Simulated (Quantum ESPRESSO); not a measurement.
# 1T-SiSe2, 1 layer: parallel layout and speed, part 2 of 3

Which layout of ranks, pools and threads suits 1T-SiSe2, 1 layer? The physics should not care; the clock does.

Quantum ESPRESSO 7.5; plane-wave DFT, PBE, SPMS norm-conserving pseudopotentials.

So far. Step 2 (Self-consistent run: 4 ranks, 4 pools, 1 thread a rank): Inside the slab this potential holds the local part of the pseudopotentials, which can be repulsive at the nuclei; only its value in the vacuum has a meaning of its own. Step 3 (Ground state: 4 ranks, 2 pools, 1 thread a rank): Counted from each run's own zero (the valence top), the vacuum level differs from the first run's by -0 meV.

## Step 4: Self-consistent run: 4 ranks, 1 pool, 1 thread a rank

c2.in

```
&control
  prefix = 'c2'
  outdir = './out'
  pseudo_dir = './pseudo'
  calculation = 'scf'
  tprnfor = .true.
/
&system
  ibrav = 0
  nat = 3
  ntyp = 2
  ecutwfc = 60
  ecutrho = 240
  occupations = 'smearing'
  smearing = 'fd'
  degauss = 0.004
  assume_isolated = 'esm'
  esm_bc = 'bc1'
/
&electrons
  conv_thr = 1e-07
  mixing_beta = 0.4
  electron_maxstep = 120
  mixing_mode = 'local-TF'
/
ATOMIC_SPECIES
  Se  78.9710  34_Se_16_1.9_2.1_pbe_n_v1.0.upf
  Si  28.0850  14_Si_4_1.9_1.9_pbe_n_v1.0.upf
CELL_PARAMETERS angstrom
  3.51000000000000 0.00000000000000 0.00000000000000
  -1.75500000000000 3.03974916728338 0.00000000000000
  0.00000000000000 0.00000000000000 18.80804977807582
ATOMIC_POSITIONS crystal
  Se  0.666666666667 0.333333333333 -0.048065849448
  Si  0.000000000000 0.000000000000 0.000000000000
  Se  0.333333333333 0.666666666667 0.048065849448
K_POINTS automatic
  12 12 1 0 0 0
```

Run with:

```
$ OMP_NUM_THREADS=1 mpirun -n 4 pw.x -nk 1 -in c2.in > c2.out
```

Log:

```text
[banner, memory and clock lines left out]
Program PWSCF v.7.5 starts
[...]
Message from routine setup:
[...]
number of electrons       =        36.00
     number of Kohn-Sham states=           22
     kinetic-energy cutoff     =      60.0000  Ry
     charge density cutoff     =     240.0000  Ry
[...]
number of k points=    19  Fermi-Dirac smearing, width (Ry)=  0.0040
[...]
Dense  grid:    85135 G-vectors     FFT dimensions: (  36,  36, 180)
[...]
negative rho (up, down):  4.086E-05 0.000E+00
     Starting wfcs are   22 randomized atomic wfcs
[...]
estimated scf accuracy    <       0.07468462 Ry
[...]
negative rho (up, down):  1.414E-06 0.000E+00
[...]
estimated scf accuracy    <       0.04635108 Ry
[...]
estimated scf accuracy    <       0.00626566 Ry
[...]
estimated scf accuracy    <       0.00140511 Ry
[...]
estimated scf accuracy    <       0.00096420 Ry
[...]
estimated scf accuracy    <       0.00212800 Ry
[...]
estimated scf accuracy    <       0.00130957 Ry
[...]
estimated scf accuracy    <       0.00135179 Ry
[...]
negative rho (up, down):  1.853E-03 0.000E+00
[...]
estimated scf accuracy    <       0.00053992 Ry
[...]
negative rho (up, down):  7.032E-04 0.000E+00
[...]
estimated scf accuracy    <       0.00307822 Ry
[...]
negative rho (up, down):  1.360E-04 0.000E+00
[...]
estimated scf accuracy    <       0.00158516 Ry
[...]
negative rho (up, down):  1.701E-04 0.000E+00
[...]
estimated scf accuracy    <       0.00225573 Ry
[...]
negative rho (up, down):  1.811E-04 0.000E+00
[...]
estimated scf accuracy    <       0.00120692 Ry
[...]
negative rho (up, down):  9.772E-05 0.000E+00
[...]
estimated scf accuracy    <       0.00062090 Ry
[...]
negative rho (up, down):  6.881E-06 0.000E+00
[...]
estimated scf accuracy    <       0.00023057 Ry
[...]
estimated scf accuracy    <       0.00009014 Ry
[...]
estimated scf accuracy    <       0.00008932 Ry
[...]
negative rho (up, down):  3.074E-05 0.000E+00
[...]
estimated scf accuracy    <       0.00010311 Ry
[...]
negative rho (up, down):  1.089E-04 0.000E+00
[...]
estimated scf accuracy    <       0.00009695 Ry
[...]
estimated scf accuracy    <       0.00010587 Ry
[...]
estimated scf accuracy    <       0.00009177 Ry
[...]
negative rho (up, down):  1.672E-06 0.000E+00
[...]
estimated scf accuracy    <       0.00011494 Ry
[...]
negative rho (up, down):  2.422E-05 0.000E+00
[...]
estimated scf accuracy    <       0.00011035 Ry
[...]
negative rho (up, down):  2.781E-05 0.000E+00
[...]
estimated scf accuracy    <       0.00001210 Ry
[...]
estimated scf accuracy    <       0.00000177 Ry
[...]
estimated scf accuracy    <       0.00000801 Ry
[...]
the Fermi energy is    -4.5500 ev
!    total energy              =    -467.49294338 Ry
     estimated scf accuracy    <       0.00000007 Ry
     smearing contrib. (-TS)   =      -0.00000059 Ry
     internal energy E=F+TS    =    -467.49294278 Ry
[...]
one-electron contribution =     699.43565107 Ry
     hartree contribution      =    -362.05023024 Ry
     xc contribution           =     -89.38011801 Ry
     ewald contribution        =    -715.49824560 Ry
     convergence has been achieved in  27 iterations
[...]
Total force =     0.382208     Total SCF correction =     0.000482
[...]
```

Elapsed: 39 s, on 4 MPI ranks of AMD EPYC 9R14 (Zen 4), shared host; peak memory 0.38 GiB; 2.6 min of CPU time.

This step gave:

| Property | Result |
| --- | --- |
| Fermi energy | -4.55 eV |
| valence top, on the run's zero | -5.092 eV |
| conduction bottom, on the run's zero | -4.140 eV |
| vacuum line at the lower end of the cell, over the valence top | 5.092 eV |
| vacuum line at the upper end of the cell, over the valence top | 5.092 eV |

The program's own clock; routines nest. Time by routine:

```tsv
routine	wall time (s)	calls
PWSCF	38.3	1
electrons	37.2	1
c_bands	30.33	28
cegterg	28.78	532
h_psi	24.07	3929
fftw	23.2	82002
vloc_psi	21.48	3929
sum_band	4.11	28
mix_rho	2.31	28
calbec	1.46	4005
h_psi:calbec	1.42	3929
ffts	1.39	2820
cdiaghg	1.34	3891
add_vuspsi	1.01	3929
```

Counted from each run's own zero (the valence top), the vacuum level differs from the first run's by +2 meV.

## Step 5: Self-consistent run: 2 ranks, 2 pools, 2 threads a rank

c3.in is the input of step 4 with these lines changed:

```diff
@@ -1,3 +1,3 @@
 &control
-  prefix = 'c2'
+  prefix = 'c3'
   outdir = './out'
```

Run with:

```
$ OMP_NUM_THREADS=2 mpirun -n 2 pw.x -nk 2 -in c3.in > c3.out
```

Log:

```text
[banner, memory and clock lines left out]
Program PWSCF v.7.5 starts
[...]
Message from routine setup:
[...]
number of electrons       =        36.00
     number of Kohn-Sham states=           22
     kinetic-energy cutoff     =      60.0000  Ry
     charge density cutoff     =     240.0000  Ry
[...]
number of k points=    19  Fermi-Dirac smearing, width (Ry)=  0.0040
[...]
Dense  grid:    85135 G-vectors     FFT dimensions: (  36,  36, 180)
[...]
negative rho (up, down):  4.086E-05 0.000E+00
     Starting wfcs are   22 randomized atomic wfcs
[...]
estimated scf accuracy    <       0.07444329 Ry
[...]
negative rho (up, down):  1.417E-06 0.000E+00
[...]
estimated scf accuracy    <       0.04624472 Ry
[...]
estimated scf accuracy    <       0.00635012 Ry
[...]
estimated scf accuracy    <       0.00145724 Ry
[...]
estimated scf accuracy    <       0.00097403 Ry
[...]
estimated scf accuracy    <       0.00209256 Ry
[...]
estimated scf accuracy    <       0.00133415 Ry
[...]
estimated scf accuracy    <       0.00132310 Ry
[...]
negative rho (up, down):  2.184E-03 0.000E+00
[...]
estimated scf accuracy    <       0.00117604 Ry
[...]
negative rho (up, down):  1.791E-03 0.000E+00
[...]
estimated scf accuracy    <       0.00597578 Ry
[...]
negative rho (up, down):  4.151E-04 0.000E+00
[...]
estimated scf accuracy    <       0.00507664 Ry
[...]
negative rho (up, down):  1.865E-04 0.000E+00
[...]
estimated scf accuracy    <       0.00080428 Ry
[...]
negative rho (up, down):  9.868E-05 0.000E+00
[...]
estimated scf accuracy    <       0.00082326 Ry
[...]
negative rho (up, down):  1.764E-04 0.000E+00
[...]
estimated scf accuracy    <       0.00016032 Ry
[...]
negative rho (up, down):  1.452E-04 0.000E+00
[...]
estimated scf accuracy    <       0.00001033 Ry
[...]
negative rho (up, down):  5.781E-05 0.000E+00
[...]
estimated scf accuracy    <       0.00000420 Ry
[...]
estimated scf accuracy    <       0.00004139 Ry
[...]
negative rho (up, down):  1.627E-05 0.000E+00
[...]
estimated scf accuracy    <       0.00000071 Ry
[...]
negative rho (up, down):  3.356E-05 0.000E+00
[...]
estimated scf accuracy    <       0.00000029 Ry
[...]
estimated scf accuracy    <       0.00000015 Ry
[...]
the Fermi energy is    -4.5490 ev
!    total energy              =    -467.49294345 Ry
     estimated scf accuracy    <       0.00000003 Ry
     smearing contrib. (-TS)   =      -0.00000059 Ry
     internal energy E=F+TS    =    -467.49294286 Ry
[...]
one-electron contribution =     699.43235716 Ry
     hartree contribution      =    -362.04687437 Ry
     xc contribution           =     -89.38018004 Ry
     ewald contribution        =    -715.49824560 Ry
     convergence has been achieved in  21 iterations
[...]
Total force =     0.381606     Total SCF correction =     0.001876
[...]
```

The job ended after 2.6 min (2 MPI ranks; peak memory 0.34 GiB; 6.1 min of CPU time).

Numbers from this step:

| Item | Value |
| --- | --- |
| Fermi energy | -4.549 eV |
| valence top, on the run's zero | -5.091 eV |
| conduction bottom, on the run's zero | -4.139 eV |
| gap by band count | 0.9522 eV |
| vacuum line at the lower end of the cell, over the valence top | 5.091 eV |
| vacuum line at the upper end of the cell, over the valence top | 5.091 eV |

The program's own clock; routines nest. Time by routine:

```tsv
routine	wall time (s)	calls
PWSCF	154.5	1
electrons	150.7	1
c_bands	128.9	22
fftw	112.2	38158
cegterg	110.7	220
h_psi	106.2	1869
vloc_psi	102.5	1869
sum_band	16.92	22
mix_rho	3.61	22
init_run	3.43	1
calbec	2.18	1909
wfcinit	2.13	1
h_psi:calbec	2.12	1869
init_us_2	1.33	460
```

Counted from each run's own zero (the valence top), the vacuum level differs from the first run's by +1 meV.

## Step 6: Ground state: 2 ranks, 1 pool, 2 threads a rank

c4.in is the input of step 5 with these lines changed:

```diff
@@ -1,3 +1,3 @@
 &control
-  prefix = 'c3'
+  prefix = 'c4'
   outdir = './out'
```

Run with:

```
$ OMP_NUM_THREADS=2 mpirun -n 2 pw.x -nk 1 -in c4.in > c4.out
```

Log:

```text
[banner, memory and clock lines left out]
Program PWSCF v.7.5 starts
[...]
Message from routine setup:
[...]
number of electrons       =        36.00
     number of Kohn-Sham states=           22
     kinetic-energy cutoff     =      60.0000  Ry
     charge density cutoff     =     240.0000  Ry
[...]
number of k points=    19  Fermi-Dirac smearing, width (Ry)=  0.0040
[...]
Dense  grid:    85135 G-vectors     FFT dimensions: (  36,  36, 180)
[...]
negative rho (up, down):  4.086E-05 0.000E+00
     Starting wfcs are   22 randomized atomic wfcs
[...]
estimated scf accuracy    <       0.07456402 Ry
[...]
negative rho (up, down):  1.454E-06 0.000E+00
[...]
estimated scf accuracy    <       0.04630921 Ry
[...]
estimated scf accuracy    <       0.00627157 Ry
[...]
estimated scf accuracy    <       0.00140893 Ry
[...]
estimated scf accuracy    <       0.00096053 Ry
[...]
estimated scf accuracy    <       0.00183295 Ry
[...]
estimated scf accuracy    <       0.00120799 Ry
[...]
negative rho (up, down):  1.473E-03 0.000E+00
[...]
estimated scf accuracy    <       0.00096515 Ry
[...]
negative rho (up, down):  1.630E-03 0.000E+00
[...]
estimated scf accuracy    <       0.00208845 Ry
[...]
negative rho (up, down):  8.107E-05 0.000E+00
[...]
estimated scf accuracy    <       0.00234748 Ry
[...]
negative rho (up, down):  5.181E-05 0.000E+00
[...]
estimated scf accuracy    <       0.00078138 Ry
[...]
negative rho (up, down):  4.530E-05 0.000E+00
[...]
estimated scf accuracy    <       0.00072695 Ry
[...]
negative rho (up, down):  8.546E-05 0.000E+00
[...]
estimated scf accuracy    <       0.00006799 Ry
[...]
negative rho (up, down):  6.680E-05 0.000E+00
[...]
estimated scf accuracy    <       0.00001207 Ry
[...]
negative rho (up, down):  5.142E-05 0.000E+00
[...]
estimated scf accuracy    <       0.00000820 Ry
[...]
negative rho (up, down):  1.026E-07 0.000E+00
[...]
estimated scf accuracy    <       0.00000554 Ry
[...]
negative rho (up, down):  9.594E-08 0.000E+00
[...]
estimated scf accuracy    <       0.00000222 Ry
[...]
estimated scf accuracy    <       0.00000012 Ry
[...]
the Fermi energy is    -4.5467 ev
!    total energy              =    -467.49294347 Ry
     estimated scf accuracy    <          2.8E-09 Ry
     smearing contrib. (-TS)   =      -0.00000059 Ry
     internal energy E=F+TS    =    -467.49294288 Ry
[...]
one-electron contribution =     699.43312488 Ry
     hartree contribution      =    -362.04754182 Ry
     xc contribution           =     -89.38028034 Ry
     ewald contribution        =    -715.49824560 Ry
     convergence has been achieved in  19 iterations
[...]
Total force =     0.381430     Total SCF correction =     0.000192
[...]
```

Run time: 48 s. Hardware: 2 MPI ranks; peak memory 0.28 GiB; 2.2 min of CPU time.

Read from the output:

```
Fermi energy                                                   : -4.547 eV
valence top, on the run's zero                                 : -5.089 eV
conduction bottom, on the run's zero                           : -4.137 eV
gap by band count                                              : 0.9518 eV
vacuum line at the lower end of the cell, over the valence top : 5.089 eV
vacuum line at the upper end of the cell, over the valence top : 5.089 eV
```

The program's own clock; routines nest. Time by routine:

```tsv
routine	wall time (s)	calls
PWSCF	47.03	1
electrons	45.15	1
c_bands	36.89	20
cegterg	34.38	380
h_psi	28.32	3311
fftw	25.7	63526
vloc_psi	25.21	3311
sum_band	4.92	20
mix_rho	2.7	20
calbec	1.92	3387
h_psi:calbec	1.87	3311
ffts	1.62	1886
init_run	1.56	1
init_us_2	1.23	798
```

Counted from each run's own zero (the valence top), the vacuum level differs from the first run's by -1 meV.

## Step 7: Self-consistent run: 1 rank, 1 pool, 4 threads a rank

c5.in is the input of step 6 with these lines changed:

```diff
@@ -1,3 +1,3 @@
 &control
-  prefix = 'c4'
+  prefix = 'c5'
   outdir = './out'
```

Run with:

```
$ OMP_NUM_THREADS=4 pw.x -nk 1 -in c5.in > c5.out
```

Log:

```text
[banner, memory and clock lines left out]
Program PWSCF v.7.5 starts
[...]
Message from routine setup:
[...]
number of electrons       =        36.00
     number of Kohn-Sham states=           22
     kinetic-energy cutoff     =      60.0000  Ry
     charge density cutoff     =     240.0000  Ry
[...]
number of k points=    19  Fermi-Dirac smearing, width (Ry)=  0.0040
[...]
Dense  grid:    85135 G-vectors     FFT dimensions: (  36,  36, 180)
[...]
negative rho (up, down):  4.086E-05 0.000E+00
     Starting wfcs are   22 randomized atomic wfcs
[...]
estimated scf accuracy    <       0.07439510 Ry
[...]
negative rho (up, down):  1.420E-06 0.000E+00
[...]
estimated scf accuracy    <       0.04619732 Ry
[...]
estimated scf accuracy    <       0.00630659 Ry
[...]
estimated scf accuracy    <       0.00143882 Ry
[...]
estimated scf accuracy    <       0.00096826 Ry
[...]
estimated scf accuracy    <       0.00196132 Ry
[...]
estimated scf accuracy    <       0.00124591 Ry
[...]
estimated scf accuracy    <       0.00123395 Ry
[...]
negative rho (up, down):  2.116E-03 0.000E+00
[...]
estimated scf accuracy    <       0.00109320 Ry
[...]
negative rho (up, down):  1.733E-03 0.000E+00
[...]
estimated scf accuracy    <       0.00554863 Ry
[...]
negative rho (up, down):  7.601E-04 0.000E+00
[...]
estimated scf accuracy    <       0.00467178 Ry
[...]
negative rho (up, down):  3.513E-04 0.000E+00
[...]
estimated scf accuracy    <       0.00026147 Ry
[...]
negative rho (up, down):  3.683E-04 0.000E+00
[...]
estimated scf accuracy    <       0.00074502 Ry
[...]
negative rho (up, down):  1.091E-04 0.000E+00
[...]
estimated scf accuracy    <       0.00041901 Ry
[...]
negative rho (up, down):  4.902E-05 0.000E+00
[...]
estimated scf accuracy    <       0.00015035 Ry
[...]
negative rho (up, down):  1.399E-05 0.000E+00
[...]
estimated scf accuracy    <       0.00006410 Ry
[...]
negative rho (up, down):  1.174E-05 0.000E+00
[...]
estimated scf accuracy    <       0.00004833 Ry
[...]
negative rho (up, down):  2.097E-05 0.000E+00
[...]
estimated scf accuracy    <       0.00003191 Ry
[...]
negative rho (up, down):  1.840E-05 0.000E+00
[...]
estimated scf accuracy    <       0.00003109 Ry
[...]
negative rho (up, down):  3.677E-05 0.000E+00
[...]
estimated scf accuracy    <       0.00003378 Ry
[...]
negative rho (up, down):  3.691E-05 0.000E+00
[...]
estimated scf accuracy    <       0.00002548 Ry
[...]
estimated scf accuracy    <       0.00003234 Ry
[...]
estimated scf accuracy    <       0.00000371 Ry
[...]
estimated scf accuracy    <       0.00000049 Ry
[...]
estimated scf accuracy    <       0.00000027 Ry
[...]
estimated scf accuracy    <       0.00000021 Ry
[...]
the Fermi energy is    -4.5468 ev
!    total energy              =    -467.49294346 Ry
     estimated scf accuracy    <       0.00000002 Ry
     smearing contrib. (-TS)   =      -0.00000059 Ry
     internal energy E=F+TS    =    -467.49294287 Ry
[...]
one-electron contribution =     699.43187141 Ry
     hartree contribution      =    -362.04629520 Ry
     xc contribution           =     -89.38027347 Ry
     ewald contribution        =    -715.49824560 Ry
     convergence has been achieved in  27 iterations
[...]
Total force =     0.381387     Total SCF correction =     0.000058
[...]
```

Run time: 7.2 min. Hardware: 1 MPI rank; peak memory 0.23 GiB.

This step gave:

| Property | Result |
| --- | --- |
| gap by band count | 0.9519 eV |

The program's own clock; routines nest. Time by routine:

```tsv
routine	wall time (s)	calls
PWSCF	432.1	1
electrons	424.7	1
fftw	377.8	82486
c_bands	357.3	28
cegterg	348.9	532
h_psi	339.8	3621
vloc_psi	334	3621
sum_band	60.12	28
init_run	6.83	1
mix_rho	5.63	28
wfcinit	5.24	1
init_us_2	4.97	1102
calbec	3.65	3697
h_psi:calbec	3.54	3621
```

Counted from each run's own zero (the valence top), the vacuum level differs from the first run's by -1 meV.

## Step 8: Ground state: 2 ranks, 2 pools, 1 thread a rank

c6.in is the input of step 7 with these lines changed:

```diff
@@ -1,3 +1,3 @@
 &control
-  prefix = 'c5'
+  prefix = 'c6'
   outdir = './out'
```

Run with:

```
$ OMP_NUM_THREADS=1 mpirun -n 2 pw.x -nk 2 -in c6.in > c6.out
```

Log:

```text
[banner, memory and clock lines left out]
Program PWSCF v.7.5 starts
[...]
Message from routine setup:
[...]
number of electrons       =        36.00
     number of Kohn-Sham states=           22
     kinetic-energy cutoff     =      60.0000  Ry
     charge density cutoff     =     240.0000  Ry
[...]
number of k points=    19  Fermi-Dirac smearing, width (Ry)=  0.0040
[...]
Dense  grid:    85135 G-vectors     FFT dimensions: (  36,  36, 180)
[...]
negative rho (up, down):  4.086E-05 0.000E+00
     Starting wfcs are   22 randomized atomic wfcs
[...]
estimated scf accuracy    <       0.07444329 Ry
[...]
negative rho (up, down):  1.417E-06 0.000E+00
[...]
estimated scf accuracy    <       0.04624472 Ry
[...]
estimated scf accuracy    <       0.00635012 Ry
[...]
estimated scf accuracy    <       0.00145724 Ry
[...]
estimated scf accuracy    <       0.00097403 Ry
[...]
estimated scf accuracy    <       0.00209256 Ry
[...]
estimated scf accuracy    <       0.00133415 Ry
[...]
estimated scf accuracy    <       0.00132310 Ry
[...]
negative rho (up, down):  2.184E-03 0.000E+00
[...]
estimated scf accuracy    <       0.00117604 Ry
[...]
negative rho (up, down):  1.791E-03 0.000E+00
[...]
estimated scf accuracy    <       0.00597578 Ry
[...]
negative rho (up, down):  4.062E-04 0.000E+00
[...]
estimated scf accuracy    <       0.00507664 Ry
[...]
negative rho (up, down):  1.895E-04 0.000E+00
[...]
estimated scf accuracy    <       0.00080463 Ry
[...]
negative rho (up, down):  1.108E-04 0.000E+00
[...]
estimated scf accuracy    <       0.00082296 Ry
[...]
negative rho (up, down):  1.914E-04 0.000E+00
[...]
estimated scf accuracy    <       0.00016594 Ry
[...]
negative rho (up, down):  1.532E-04 0.000E+00
[...]
estimated scf accuracy    <       0.00001251 Ry
[...]
negative rho (up, down):  6.165E-05 0.000E+00
[...]
estimated scf accuracy    <       0.00000389 Ry
[...]
negative rho (up, down):  1.320E-08 0.000E+00
[...]
estimated scf accuracy    <       0.00004082 Ry
[...]
negative rho (up, down):  2.951E-06 0.000E+00
[...]
estimated scf accuracy    <       0.00000090 Ry
[...]
negative rho (up, down):  4.233E-05 0.000E+00
[...]
estimated scf accuracy    <       0.00000040 Ry
[...]
estimated scf accuracy    <       0.00000030 Ry
[...]
the Fermi energy is    -4.5496 ev
!    total energy              =    -467.49294344 Ry
     estimated scf accuracy    <       0.00000003 Ry
     smearing contrib. (-TS)   =      -0.00000059 Ry
     internal energy E=F+TS    =    -467.49294285 Ry
[...]
one-electron contribution =     699.43151124 Ry
     hartree contribution      =    -362.04601105 Ry
     xc contribution           =     -89.38019743 Ry
     ewald contribution        =    -715.49824560 Ry
     convergence has been achieved in  21 iterations
[...]
Total force =     0.381054     Total SCF correction =     0.001587
[...]
```

It took 59 s on 2 MPI ranks; peak memory 0.34 GiB; 2 min of CPU time.

Numbers from this step:

| Quantity | Value |
| --- | --- |
| Fermi energy | -4.550 eV |
| valence top, on the run's zero | -5.092 eV |
| conduction bottom, on the run's zero | -4.140 eV |
| gap by band count | 0.9521 eV |
| vacuum line at the lower end of the cell, over the valence top | 5.092 eV |
| vacuum line at the upper end of the cell, over the valence top | 5.092 eV |

The program's own clock; routines nest. Time by routine:

```tsv
routine	wall time (s)	calls
PWSCF	58.28	1
electrons	55.71	1
c_bands	43.59	22
cegterg	37.68	220
h_psi	30.53	1857
fftw	26.23	38238
vloc_psi	25.58	1857
mix_rho	5.92	22
sum_band	4.79	22
calbec	2.67	1897
h_psi:calbec	2.58	1857
ffts	2.46	2076
init_run	2.22	1
add_vuspsi	2.06	1857
```

Counted from each run's own zero (the valence top), the vacuum level differs from the first run's by +2 meV.

(Part 2 of 3 ends here.)

[Logs are printed without paths, hosts, clocks, repeated set-up lines and the standing remarks that a program may print on its own settings, such as how far it seeks lower states.]

[Hosts, paths, dates, database ids (printed as entryN), source tags and the programs' standing remarks are cut or masked in the printed files.]

[Maps of the electrostatic potential energy from the unnamed code leave out the sawtooth potential of an applied field or a dipole correction, so their vacuum need not be flat; planar profiles and work functions include it.]
